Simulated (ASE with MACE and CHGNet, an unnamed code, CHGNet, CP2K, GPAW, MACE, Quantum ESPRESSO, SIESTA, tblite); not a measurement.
**Machine-learned potentials runs on BaH9IO5 (P-1) (64 atoms)**

Aim: run BaH9IO5 (P-1) (64 atoms) in machine-learned potentials and see how near its forces come to a plane-wave reference.

Calculated with ASE with MACE and CHGNet; the method is named at each step.

## 1. Set-up

The cell holds 64 atoms: 4 Ba, 36 H, 4 I and 20 O. Its edges and angles: a = 12.562 Å, b = 8.061 Å, c = 8.118 Å, α = 90.5°, β = 106.9°, γ = 91.0°. It derives from BaH9IO5 (P-1), repeated 2×1×1. BaH9IO5, space group P-1, structure from the Crystallography Open Database, 2 x 1 x 1 conventional cells; every coordinate displaced by a Gaussian of 0.03 Å; bonds to H set to neutron lengths (C-H 1.089, N-H 1.015, O-H 0.983, B-H 1.19 Å) where the listed ones are shorter. Then every atom was moved at random, 0.02 Å r.m.s. a Cartesian component (hydrogen 0.6 of that).

The yardstick, on the same geometry:

* method: Kohn-Sham DFT, PBE, SSSP efficiency 1.3.0 pseudopotentials, plane waves (Quantum ESPRESSO 7.5); sssp-pbe-1.3.0-efficiency, cutoffs 60/480 Ry, Γ point
* r.m.s. force component: 1.327 eV/Å
* longest force: 5.605 eV/Å
* pressure: 2.584 GPa
* gap (highest filled to lowest empty level): 3.549 eV
* time: 2 min on 2 MPI ranks of Arm Neoverse V2, shared host
* CPU time: 3.9 min

## 2. MACE MPA-0 medium potential

Method: machine-learned interatomic potential MACE MPA-0 medium, trained on PBE(+U) plane-wave data.

run.py

```python
import numpy as np
from ase.io import read
import mlip  # loads the published weights by name

atoms = read("structure.xyz")
atoms.calc = mlip.calc("mace-mpa-0-medium")
energy = atoms.get_potential_energy()
forces = atoms.get_forces()
print(f"energy {energy:.6f} eV")
print("forces (eV/A)")
for i, (a, f) in enumerate(zip(atoms, forces)):
    print(f"{i:4d} {a.symbol:2s} {f[0]:10.5f} {f[1]:10.5f} {f[2]:10.5f}")
stress = -atoms.get_stress(voigt=False) * 160.21766
print("stress (GPa, compression positive)")
for row in stress:
    print(" ".join(f"{x:10.4f}" for x in row))
```

structure.xyz

```xyz
64
Lattice="12.56200 0.00000 0.00000 -0.13646 8.05984 0.00000 -2.35585 -0.10649 7.76792" Properties=species:S:1:pos:R:3 pbc="T T T"
Ba 0.43450 0.23406 2.14006
Ba 3.37535 7.65747 5.55787
H -0.30478 1.32444 7.43374
H 4.06334 6.68160 0.38249
H 1.62659 2.21407 4.61282
H 2.08960 5.72326 3.20652
H 0.07143 6.65472 5.23589
H 3.61781 1.25376 2.58283
H 0.61925 1.31377 5.29586
H 3.15563 6.63521 2.39695
H -0.39249 6.61573 7.31622
H 4.14209 1.37429 0.46421
H 2.47214 2.42783 1.33119
H 1.32748 5.61242 6.44761
H -1.01654 2.29111 6.39517
H 4.79996 5.71801 1.28520
H 0.84566 5.76309 0.06595
H 2.96057 2.17078 7.68830
H -0.65130 5.81219 4.19778
H 4.42737 2.10564 3.64432
I 0.32238 3.94628 2.22085
I 3.45904 3.96440 5.57340
O 1.34567 1.28825 4.67038
O 2.44759 6.63057 3.13490
O -0.67282 1.33271 6.53670
O 4.43281 6.56350 1.26027
O 2.70805 1.49094 1.23859
O 1.16477 6.53524 6.62596
O -0.48101 6.69883 4.42290
O 4.28659 1.23227 3.31007
O -1.33232 6.61696 7.72613
O 5.13296 1.26729 0.00256
Ba 6.72415 0.25180 2.16313
Ba 9.61420 7.74544 5.62561
H 5.98267 1.31144 7.35319
H 10.32953 6.62244 0.31250
H 7.91412 2.15505 4.63186
H 8.38883 5.77634 3.17413
H 6.47724 6.69303 5.21033
H 9.93171 1.24677 2.59899
H 6.91939 1.32731 5.31978
H 9.41917 6.67927 2.42802
H 5.92510 6.61944 7.28072
H 10.45674 1.30568 0.46561
H 8.75121 2.38838 1.41050
H 7.56272 5.62901 6.44846
H 5.17357 2.20773 6.42733
H 11.10639 5.68553 1.31992
H 7.12145 5.81478 0.10549
H 9.24373 2.18991 7.69832
H 5.68595 5.84906 4.19499
H 10.71571 2.15028 3.58660
I 6.58600 3.95941 2.13874
I 9.75951 3.98345 5.55911
O 7.61253 1.31993 4.69990
O 8.70924 6.73469 3.11835
[... 4 atom lines left out ...]
O 5.74201 6.83518 4.41264
O 10.52410 1.23679 3.35046
O 4.97309 6.71323 7.70531
O 11.39170 1.38449 0.10207
```

Run with:

```
$ OMP_NUM_THREADS=1 python run.py > output.txt
```

The program printed:

```text
energy -312.151359 eV
forces (eV/A)
   0 Ba    0.01534    0.14074    0.27587
   1 Ba   -0.23061    0.13725    0.19466
   2 H     0.80484   -0.11153    1.56666
   3 H    -0.92925    0.26949   -2.31052
   4 H     0.42019    0.57449   -0.09480
   5 H    -0.01597   -0.24412   -0.22912
   6 H     0.81849    0.06810    0.74197
   7 H    -0.65067    0.50947   -0.87700
   8 H    -1.17061   -0.17659    1.24925
   9 H    -0.43593   -0.35613    0.52816
  10 H     0.02624    0.06280    0.11885
  11 H     1.19564   -0.50404   -0.59608
  12 H    -0.01087    0.39352    0.16751
  13 H     0.21458   -1.23104   -0.17602
  14 H     0.32835   -1.33674    0.17572
  15 H     1.37322   -3.18797    0.25699
  16 H    -0.20172    0.04593    0.18043
  17 H     0.07535   -1.75724   -0.14882
  18 H    -0.50521   -2.65660   -0.79725
  19 H     0.00859    1.70037    0.39992
  20 I     0.03613   -0.09591    0.03274
  21 I     0.09065    0.10632   -0.01766
  22 O     0.75020   -0.55452   -1.14120
  23 O     0.60493    0.59158   -0.53500
[...]
56 O    -1.74125   -0.58465   -5.21070
  57 O    -2.68435    4.82102   -1.65843
  58 O    -0.77554    1.02715    0.31233
  59 O    -0.07633    0.97152   -0.12493
  60 O     1.95410   -2.10745    1.49117
  61 O     1.71515   -1.09681    2.14211
  62 O     0.01340   -2.40310   -0.00206
  63 O     0.54560   -2.00374   -0.15596
stress (GPa, compression positive)
    1.5436     0.0313     0.6896
    0.0313     3.6642     0.0762
    0.6896     0.0762     2.8731
```

Banners, paths, timers and routine set-up lines are dropped from the logs unmarked, and long logs keep their key lines alone; longer cuts are marked.

Compared with the plane-wave run:

```yaml
r_m_s_force_component: 1.371 eV/Å
r_m_s_difference_of_force_components: 69.01 meV/Å
longest_difference_of_force_vectors: 327.2 meV/Å
force_difference_over_r_m_s_force: 5.201 %
slope_of_forces_against_the_reference_s: 1.032
correlation_of_force_components: 0.9992
pressure: 2.694 GPa
pressure_difference: 0.1099 GPa
```

Length of the force difference by element (eV/Å):

```
element  atoms   mean   most
     Ba      4  0.056  0.068
      H     36  0.090   0.31
      I      4  0.086   0.11
      O     20   0.13   0.33
```

Local excerpt of 9 atoms (numbers count through the whole input) about O55, picked at random; x, y, z are measured from there.

```
atom      x      y      z  distance (Å)     Fx     Fy  Fz (eV/Å)
 O55   0.00   0.00   0.00          0.00   0.37  -5.53      -1.86
 H37   0.30   0.84  -0.07          0.89   2.10   5.51      -0.47
 H41  -0.69   0.01   0.62          0.93  -2.52   0.03       2.32
 O57  -1.98   0.04   1.82          2.69  -1.74  -0.58      -5.21
Ba34   2.14  -1.63   0.93          2.85   0.17   0.00      -0.08
Ba33  -0.89  -1.07  -2.54          2.89  -0.03   0.26      -0.24
 H39  -1.00  -2.69   0.51          2.91  -1.36   0.88      -0.96
 O61  -1.73  -2.54  -0.29          3.09   1.95  -2.11       1.49
 H35  -1.63  -0.01   2.65          3.11   2.17  -0.27       5.13
```

Atoms are counted from 1 here, from 0 in the log.

Forces lie 5.2 % from the reference's.

## 3. CHGNet 0.3.0 potential

Method: machine-learned interatomic potential CHGNet 0.3.0, trained on PBE(+U) plane-wave data.

Edit run.py of step 2 so:

```diff
@@ -5,3 +5,3 @@
 atoms = read("structure.xyz")
-atoms.calc = mlip.calc("mace-mpa-0-medium")
+atoms.calc = mlip.calc("chgnet-0.3.0")
 energy = atoms.get_potential_energy()
```

structure.xyz is that of step 2.

The program printed:

```text
CHGNet v0.3.0 initialized with 412,525 parameters
CHGNet will run on cpu
energy -327.203857 eV
forces (eV/A)
   0 Ba   -0.00161   -0.01156    0.25519
   1 Ba   -0.18960    0.24204    0.07611
   2 H     0.76944   -0.01108    1.52514
   3 H    -0.94626    0.21525   -2.28415
   4 H     0.33010    0.64274   -0.10252
   5 H     0.03645   -0.28737   -0.16333
   6 H     0.75518    0.03201    0.76003
   7 H    -0.62434    0.47408   -0.85797
   8 H    -1.25944   -0.11136    1.20731
   9 H    -0.36912   -0.29594    0.44799
  10 H     0.08377   -0.00775    0.08735
  11 H     1.04262   -0.46380   -0.47154
  12 H     0.07204    0.46102    0.11488
  13 H     0.18758   -1.27667   -0.13182
  14 H     0.36885   -1.30557    0.20448
  15 H     1.32373   -3.09517    0.20156
  16 H    -0.08925   -0.05295    0.11960
  17 H     0.00564   -1.63095   -0.10151
  18 H    -0.46653   -2.65613   -0.76224
  19 H     0.01518    1.69223    0.43052
  20 I    -0.00282   -0.03323    0.02470
  21 I     0.14560   -0.02173    0.00679
  22 O     0.92035   -0.52710   -1.08402
  23 O     0.44755    0.46025   -0.50700
[...]
56 O    -1.74917   -0.43374   -5.11371
  57 O    -2.49528    4.67230   -1.57615
  58 O    -0.81184    1.13991    0.24095
  59 O    -0.00677    0.92555   -0.05711
  60 O     1.78533   -2.10681    1.42353
  61 O     1.75464   -0.99148    2.11082
  62 O    -0.07018   -2.37355    0.11111
  63 O     0.59612   -1.80443   -0.22836
stress (GPa, compression positive)
    1.4833     0.1223     0.6215
    0.1223     3.4525     0.0986
    0.6215     0.0986     2.4718
```

Against the reference:

| Quantity | Value |
| --- | --- |
| r.m.s. force component | 1.333 eV/Å |
| r.m.s. difference of force components | 65.95 meV/Å |
| longest difference of force vectors | 198.8 meV/Å |
| force difference over r.m.s. force | 4.971 % |
| slope of forces against the reference's | 1.004 |
| correlation of force components | 0.9988 |
| pressure | 2.469 GPa |
| pressure difference | -0.1145 GPa |

Against the first run (5.2 %), the force difference from the reference is 5.0 %.

## 4. MACE MP-0b3 medium potential

Method: machine-learned interatomic potential MACE MP-0b3 medium, trained on PBE(+U) plane-wave data.

Edit run.py of step 3 so:

```diff
@@ -5,3 +5,3 @@
 atoms = read("structure.xyz")
-atoms.calc = mlip.calc("chgnet-0.3.0")
+atoms.calc = mlip.calc("mace-mp-0b3-medium")
 energy = atoms.get_potential_energy()
```

structure.xyz is that of step 3.

The program printed:

```text
energy -312.219140 eV
forces (eV/A)
   0 Ba    0.02799    0.06833    0.24741
   1 Ba   -0.20357    0.18238    0.19282
   2 H     0.81786   -0.04297    1.61187
   3 H    -0.93810    0.22601   -2.36942
   4 H     0.39552    0.60778   -0.06085
   5 H    -0.01452   -0.26583   -0.24489
   6 H     0.84316    0.03323    0.77039
   7 H    -0.67606    0.54875   -0.90189
   8 H    -1.18040   -0.14592    1.25683
   9 H    -0.38686   -0.36832    0.47831
  10 H     0.06371    0.06060    0.11391
  11 H     1.12285   -0.50592   -0.57006
  12 H    -0.07405    0.44020    0.18714
  13 H     0.28645   -1.27014   -0.19277
  14 H     0.33687   -1.37308    0.18909
  15 H     1.36993   -3.15682    0.22581
  16 H    -0.16032    0.00082    0.17206
  17 H     0.05765   -1.66336   -0.13386
  18 H    -0.48784   -2.64867   -0.77280
  19 H    -0.00700    1.71238    0.40571
  20 I     0.09303   -0.03414    0.00442
  21 I     0.04286    0.02559    0.00795
  22 O     0.82017   -0.56291   -1.14492
  23 O     0.49686    0.58070   -0.50382
[...]
56 O    -1.78077   -0.51143   -5.23491
  57 O    -2.57488    4.75125   -1.50858
  58 O    -0.81786    1.03690    0.28206
  59 O    -0.02785    0.98684   -0.13215
  60 O     1.86735   -2.05997    1.40619
  61 O     1.74574   -1.10031    2.13577
  62 O    -0.00717   -2.35335    0.03123
  63 O     0.55974   -1.98655   -0.17714
stress (GPa, compression positive)
    1.5428     0.1268     0.6499
    0.1268     3.7796     0.1214
    0.6499     0.1214     2.7988
```

Against the reference:

```
r.m.s. force component                  : 1.361 eV/Å
r.m.s. difference of force components   : 60.6 meV/Å
longest difference of force vectors     : 280.2 meV/Å
force difference over r.m.s. force      : 4.567 %
slope of forces against the reference's : 1.025
correlation of force components         : 0.9993
pressure                                : 2.707 GPa
pressure difference                     : 0.1234 GPa
```

Against the first run (5.2 %), the force difference from the reference is 4.6 %.

## 5. All runs compared

Differences are against the plane-wave reference, forces as r.m.s. over components; share is that over the reference's r.m.s. force, slope the least-squares factor from reference forces to these. Total energies of different programs have different zeros and aren't compared.

```
                         run  Δ force, r.m.s. (meV/Å)  share (%)  slope  Δ pressure (GPa)  cores  CPU time  memory (GiB)
                   reference                        -          -      -                 -      2   3.9 min           2.1
 MACE MPA-0 medium potential                     69.0       5.20  1.032             0.110      1         -             -
      CHGNet 0.3.0 potential                     66.0       4.97  1.004            -0.115      1         -             -
MACE MP-0b3 medium potential                     60.6       4.57  1.025             0.123      1         -             -
```

CPU time is summed over cores on a shared host, where runs went side by side, so it is rough. Memory under MPI is the largest rank's times the ranks.

## 6. Summary of results

* nearest in forces: MACE MP-0b3 medium potential, 4.6 %

**Reading.** Machine-learned potentials differ by 4.6 % (MACE MP-0b3 medium potential) to 5.2 % (MACE MPA-0 medium potential); they were trained on other programs' data. The reference's pressure holds the uncorrected Pulay stress of its 60 Ry basis, so small pressure differences, and their order, may be the reference's own error. Machine-learned potentials mimic data converged in k, so the reference's own k-point error enters their differences. The published positions, changed by the recipe (random displacements or longer bonds to H), lie far from the minimum at this level of theory. The reference's pressure of 2.6 GPa belongs to a cell and atoms that aren't relaxed at this level. The electronic-structure runs sample only Γ, in a cell whose shortest periodic width is 8 Å. Spin–orbit coupling is left out, which matters for the levels of the heavy elements.

[Also dropped from logs without a mark: logging warnings of Python, and SIESTA's first energy breakdown and zero terms.]

[Logs are printed without paths, hosts, clocks, repeated set-up lines and the standing remarks that a program may print on its own settings, such as how far it seeks lower states.]

[Hosts, paths, dates, database ids (printed as entryN), source tags and the programs' standing remarks are cut or masked in the printed files.]
